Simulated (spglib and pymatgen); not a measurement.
**NaLi3H8N4 structure problem**

The cell below is in an arbitrary setting: basis, origin, orientation and order of atoms are not standard.

```cif
data_H8Li3N4Na
_chemical_formula_sum 'H8 Li3 N4 Na1'
_space_group_name_H-M_alt 'P 1'
_space_group_IT_number 1
_cell_length_a 11.69413
_cell_length_b 5.11684
_cell_length_c 6.87598
_cell_angle_alpha 111.844
_cell_angle_beta 148.251
_cell_angle_gamma 90.000
loop_
_space_group_symop_operation_xyz
  'x, y, z'
loop_
_atom_site_label
_atom_site_type_symbol
_atom_site_fract_x
_atom_site_fract_y
_atom_site_fract_z
_atom_site_occupancy
H1 H 0.01389 0.71596 0.87106 1
H2 H 0.49895 0.98510 0.84118 1
H3 H 0.31262 0.59569 0.02056 1
H4 H 0.02848 0.20102 0.57204 1
H5 H 0.64818 0.10537 0.69168 1
H6 H 0.81256 0.50004 0.14020 1
H7 H 0.60948 0.93125 0.18200 1
H8 H 0.78360 0.76981 0.53024 1
Li1 Li 0.09865 0.35053 0.35612 1
Li2 Li 0.57829 0.35053 0.35612 1
Li3 Li 0.08847 0.85053 0.35612 1
N1 N 0.42613 0.85239 0.83138 1
N2 N 0.95087 0.84867 0.88086 1
N3 N 0.22421 0.32393 0.82766 1
N4 N 0.75267 0.37713 0.88458 1
Na1 Na 0.33847 0.35053 0.35612 1
```

Determine the space group and list the independent atoms.

Tetragonal, point group -4, Pearson symbol tI32; the primitive cell holds 16 atoms. Sites, in one of the equivalent choices of origin:

Space group I-4 (No. 82); a = b = 5.117 Å, c = 11.694 Å, α = β = γ = 90.00°

| atom | site | symmetry | x | y | z |
|---|---|---|---|---|---|
| Na | 2d | -4.. | 0.5000 | 0.0000 | 0.2500 |
| Li | 2a | -4.. | 0.0000 | 0.0000 | 0.0000 |
| Li | 4f | 2.. | 0.5000 | 0.0000 | 0.0102 |
| H | 8g | 1 | 0.0871 | 0.1678 | 0.3919 |
| H | 8g | 1 | 0.2575 | 0.3920 | 0.3320 |
| N | 8g | 1 | 0.2624 | 0.2642 | 0.4000 |

The structure is the DFT-relaxed one (GGA, GGA+U or r2SCAN) of Materials Project entry mp-505381. By spglib and pymatgen, symprec 0.01 Å.
